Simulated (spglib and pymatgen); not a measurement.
Given:

```
Sr3SmRhO6
1.0
    4.95839     2.86273     3.85334
   -4.95839     2.86273     3.85334
    0.00000    -5.72546     3.85334
Sr Sm Rh O
6 2 2 12
Direct
  0.11911   0.75000   0.38089
  0.88088   0.25000   0.61911
  0.38089   0.11911   0.75000
  0.61911   0.88088   0.25000
  0.75000   0.38088   0.11912
  0.25000   0.61911   0.88089
  0.25000   0.25000   0.25000
  0.75000   0.75000   0.75000
  0.00000   0.00000   0.00000
  0.50000   0.50000   0.50000
  0.29162   0.95176   0.08637
  0.70838   0.04824   0.91363
  0.08637   0.29162   0.95176
  0.91363   0.70838   0.04824
  0.95176   0.08637   0.29162
  0.04824   0.91363   0.70838
  0.41363   0.54824   0.20838
  0.58637   0.45176   0.79162
  0.54824   0.20838   0.41363
  0.45176   0.79162   0.58637
  0.20838   0.41363   0.54824
  0.79162   0.58637   0.45176
```

Problem. Determine the space group and list the independent atoms.

Solution. Trigonal, point group -3m, Pearson symbol hR22; the primitive cell holds 22 atoms. Sites, in one of the equivalent choices of origin:

Space group R-3c, hexagonal axes (No. 167); a = b = 9.9168 Å, c = 11.5600 Å, α = β = 90.00°, γ = 120.00°

| atom | site | symmetry | x | y | z |
|---|---|---|---|---|---|
| Sr | 18e | .2 | 0.3691 | 0.3691 | 0.7500 |
| Sm | 6a | 32 | 0.0000 | 0.0000 | 0.2500 |
| Rh | 6b | -3. | 0.0000 | 0.0000 | 0.0000 |
| O | 36f | 1 | 0.1817 | 0.0235 | 0.1099 |

The structure is the DFT-relaxed one (GGA, GGA+U or r2SCAN) of Materials Project entry mp-17829. Analysis: spglib and pymatgen, 0.01 Å.
